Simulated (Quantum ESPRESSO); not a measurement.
# ScAl3N4 (Pm-3m): modes at Γ and the response to a field, part 3 of 3

Which modes does ScAl3N4 (Pm-3m) have at the zone centre?

Quantum ESPRESSO 7.5; DFT LDA, scalar-relativistic, plane waves, GBRV ultrasoft pseudopotentials.

So far. Step 5 (Zone-centre response): The acoustic modes at Γ come out as far as 9.6 cm⁻¹ from zero, where they should vanish, a small numerical error; the Born charges miss their sum rule by 0.010 e, which is good. Step 6 (Modes with the sum rule): The rule moves no optical mode by more than 0.2 cm⁻¹. The relaxed cell has a = 4.155 Å (conventional setting).

The structure was built from a prototype and need not be the compound's stable phase.

**7. Sum rules set otherwise (asr no)**

Without the rule the raw error of the acoustic modes shows.

File dynmat.in:

```
&INPUT
  fildyn = 'g.dyn'
  asr    = 'no'
  fileig = 'dynmat.eig'
  lperm  = .true.
/
```

On the command line:

```bash
$ dynmat.x -in dynmat.in > dynmat.out
```

The program printed:

```text
[banners, grids, parts of the stress and lines that vanish by symmetry left out]
[banner, memory and clock lines left out]
Program DYNMAT v.7.5

     Reading Dynamical Matrix from file g.dyn
     ...Force constants read
     ...epsilon and Z* read
     A direction for q was not specified:TO-LO splitting will be absent

     Polarizability (A^3 units)
     multiply by 0.350211 for Clausius-Mossotti correction
        31.764629    0.000000    0.000000
         0.000000   31.764629    0.000000
         0.000000    0.000000   31.764629

     IR activities are in (D/A)^2/amu units

# mode   [cm-1]    [THz]      IR
    1     -9.64   -0.2890    0.0000
    2     -9.64   -0.2890    0.0000
    3     -9.64   -0.2890    0.0000
    4    258.89    7.7612    5.0207
    5    258.89    7.7612    5.0207
    6    258.89    7.7612    5.0207
    7    296.89    8.9004    0.0000
    8    296.89    8.9004    0.0000
    9    296.89    8.9004    0.0000
   10    332.43    9.9661   84.7824
   11    332.43    9.9661   84.7824
   12    332.43    9.9661   84.7824
   13    383.87   11.5081    0.0000
   14    383.87   11.5081    0.0000
[...]
18    399.81   11.9860    1.5737
   19    540.70   16.2097    1.3296
   20    540.70   16.2097    1.3296
   21    540.70   16.2097    1.3296
   22    717.82   21.5196   16.4665
   23    717.82   21.5196   16.4665
   24    717.82   21.5196   16.4665

Electronic dielectric permittivity tensor (relative, adimensional)
         6.566258    0.000000    0.000000
         0.000000    6.566258    0.000000
         0.000000    0.000000    6.566258

 ... with zone-center polar mode contributions
        32.989798    0.000000   -0.000000
         0.000000   32.989798   -0.000000
        -0.000000   -0.000000   32.989798

(    5) =       7.761224 [THz] =     258.886568 [cm-1]
[end of the log left out, with the tail of the file of modes that dynmat.x writes under the same name]
```

Wall time 0.69 s (1 thread of Intel Xeon at 2.70GHz, shared host).

This step gave:

| Quantity | Value |
| --- | --- |
| highest optical zone-centre mode (no LO-TO term) | 717.8 cm⁻¹ |
| lowest optical zone-centre mode | 258.9 cm⁻¹ |
| mean static dielectric constant | 32.99 |

Zone-centre frequencies as printed; negative means imaginary. Modes:

```tsv
mode	frequency (cm⁻¹)
1	-9.64
2	-9.64
3	-9.64
4	258.9
5	258.9
6	258.9
7	296.9
8	296.9
9	296.9
10	332.4
11	332.4
12	332.4
13	383.9
14	383.9
15	383.9
16	399.8
17	399.8
18	399.8
19	540.7
20	540.7
21	540.7
22	717.8
23	717.8
24	717.8
```

Against the first rule no mode moves by more than 9.7 cm⁻¹.

**8. Sum rules set otherwise: a sum rule for molecules or wires on a crystal**

This rule also removes rotations, which suits molecules and not a crystal; it is tried to see the harm.

File dynmat.in:

```
&INPUT
  fildyn = 'g.dyn'
  asr    = 'zero-dim'
  fileig = 'dynmat.eig'
  lperm  = .true.
/
```

On the command line:

```bash
$ dynmat.x -in dynmat.in > dynmat.out
```

The program printed:

```text
[banners, grids, parts of the stress and lines that vanish by symmetry left out]
[banner, memory and clock lines left out]
Program DYNMAT v.7.5

     Reading Dynamical Matrix from file g.dyn
     ...Force constants read
     ...epsilon and Z* read
     Acoustic Sum Rule: || Z*(ASR) - Z*(orig)|| =    2.204661E-01
     Acoustic Sum Rule: ||dyn(ASR) - dyn(orig)||=    3.216471E-01
     A direction for q was not specified:TO-LO splitting will be absent

     Polarizability (A^3 units)
     multiply by 0.350211 for Clausius-Mossotti correction
        31.764629    0.000000    0.000000
         0.000000   31.764629    0.000000
         0.000000    0.000000   31.764629

     IR activities are in (D/A)^2/amu units

# mode   [cm-1]    [THz]      IR
    1     -0.00   -0.0000    0.0000
    2     -0.00   -0.0000    0.0000
    3     -0.00   -0.0000    0.0000
    4      0.00    0.0000    0.0000
    5      0.00    0.0000    0.0000
    6      0.00    0.0000    0.0000
    7    258.87    7.7607    5.0187
    8    288.38    8.6456    2.3709
    9    288.38    8.6456    2.3709
   10    331.94    9.9513   86.6445
   11    331.94    9.9513   86.6445
   12    332.46    9.9668   84.7557
   13    349.19   10.4684    0.0000
   14    365.41   10.9546    0.9943
[...]
18    399.81   11.9860    1.5749
   19    498.22   14.9362    2.6719
   20    498.22   14.9362    2.6719
   21    540.70   16.2097    1.3290
   22    709.96   21.2842   15.7322
   23    709.96   21.2842   15.7322
   24    717.82   21.5197   16.4641

Electronic dielectric permittivity tensor (relative, adimensional)
         6.566258    0.000000    0.000000
         0.000000    6.566258    0.000000
         0.000000    0.000000    6.566258

 ... with zone-center polar mode contributions
        32.633707    0.172629    0.172629
         0.172629   32.633707    0.172629
         0.172629    0.172629   32.633707

[end of the log left out, with the tail of the file of modes that dynmat.x writes under the same name]
```

Elapsed: 0.82 s, on 1 thread.

The program raised no error, yet the settings are not those of a careful run.

The fault: a sum rule for molecules or wires on a crystal; 3 optical modes are projected out to zero frequency, as if they were rotations.

For a crystal the rule has to be 'simple' or 'crystal'.

Zone-centre frequencies as printed; negative means imaginary. Modes:

```tsv
mode	frequency (cm⁻¹)
1	0
2	0
3	0
4	0
5	0
6	0
7	258.9
8	288.4
9	288.4
10	331.9
11	331.9
12	332.5
13	349.2
14	365.4
15	365.4
16	399.3
17	399.3
18	399.8
19	498.2
20	498.2
21	540.7
22	710
23	710
24	717.8
```

**9. Modes along a direction of q (1 0 0)**

A longitudinal polar mode sets up a macroscopic field that stiffens it; the term hangs on the direction from which q goes to zero.

File dynmat.in:

```
&INPUT
  fildyn = 'g.dyn'
  asr    = 'simple'
  fileig = 'dynmat.eig'
  q(1)   = 1.0
  q(2)   = 0.0
  q(3)   = 0.0
/
```

On the command line:

```bash
$ dynmat.x -in dynmat.in > dynmat.out
```

The program printed:

```text
[banners, grids, parts of the stress and lines that vanish by symmetry left out]
[banner, memory and clock lines left out]
Program DYNMAT v.7.5

     Reading Dynamical Matrix from file g.dyn
     ...Force constants read
     ...epsilon and Z* read

     Polarizability (A^3 units)
     multiply by 0.350211 for Clausius-Mossotti correction
        31.764629    0.000000    0.000000
         0.000000   31.764629    0.000000
         0.000000    0.000000   31.764629

     IR activities are in (D/A)^2/amu units

# mode   [cm-1]    [THz]      IR
    1     -0.00   -0.0000    0.0000
    2      0.00    0.0000    0.0000
    3      0.00    0.0000    0.0000
    4    259.01    7.7651    4.9925
    5    259.01    7.7651    4.9925
    6    263.12    7.8881    0.0429
    7    297.00    8.9040    0.0000
    8    297.00    8.9040    0.0000
    9    297.00    8.9040    0.0000
   10    332.59    9.9708   84.7835
   11    332.59    9.9708   84.7835
   12    384.03   11.5128    0.0000
   13    384.03   11.5128    0.0000
   14    384.03   11.5128    0.0000
[...]
18    535.35   16.0494    1.1842
   19    540.85   16.2142    1.3262
   20    540.85   16.2142    1.3262
   21    620.15   18.5917   20.9358
   22    717.95   21.5235   16.4648
   23    717.95   21.5235   16.4648
   24    860.60   25.8001   86.9476

[end of the log left out, with the tail of the file of modes that dynmat.x writes under the same name]
```

The job ended after 0.73 s (1 thread).

Numbers from this step:

```yaml
highest_mode_moved_by_the_lo_to_term: 860.6 cm⁻¹
```

Zone-centre frequencies as printed; negative means imaginary. Modes:

```tsv
mode	frequency (cm⁻¹)
1	0
2	0
3	0
4	259
5	259
6	263.1
7	297
8	297
9	297
10	332.6
11	332.6
12	384
13	384
14	384
15	398.6
16	399.9
17	399.9
18	535.4
19	540.9
20	540.9
21	620.1
22	718
23	718
24	860.6
```

The field moves 5 modes; the highest of them now lies at 861 cm⁻¹, where the highest that moved away lay at 718.

**10. Results**

```yaml
space_group_after_relaxation: Pm-3m
volume_per_atom: 8.96 Å³
gap_on_the_k_mesh: 1.91 eV
highest_optical_zone_centre_mode_no_lo_to_term: 718.0 cm⁻¹
lowest_optical_zone_centre_mode: 259.0 cm⁻¹
highest_mode_moved_by_the_lo_to_term: 860.6 cm⁻¹
mean_high_frequency_dielectric_constant: 6.57
largest_born_charge_in_size_third_of_the_trace: 4.31 e
mean_static_dielectric_constant: 33.0
imaginary_optical_modes_at_the_zone_centre_no_q_mesh_in_this_session: none
```

**Reading.** At the LDA level the optical modes of ScAl3N4 (Pm-3m) at the zone centre (no LO-TO term) run from 259 to 718 cm⁻¹. Along the directions run, the highest mode that the macroscopic field moves lies at 861 cm⁻¹. Lattice motion raises the mean dielectric constant from 6.566 to 32.95. Of the 21 optical modes, 15 are infrared active alone and 6 are silent. These are harmonic frequencies at zero temperature: anharmonic shifts and linewidths and thermal expansion are left out. The structure is a hypothetical one, built on a prototype.

[Host names and launcher messages were left out of these logs when they were recorded.]

[Logs are printed without paths, hosts, clocks, repeated set-up lines and the standing remarks that a program may print on its own settings, such as how far it seeks lower states.]

[Hosts, paths, dates, database ids (printed as entryN), source tags and the programs' standing remarks are cut or masked in the printed files.]
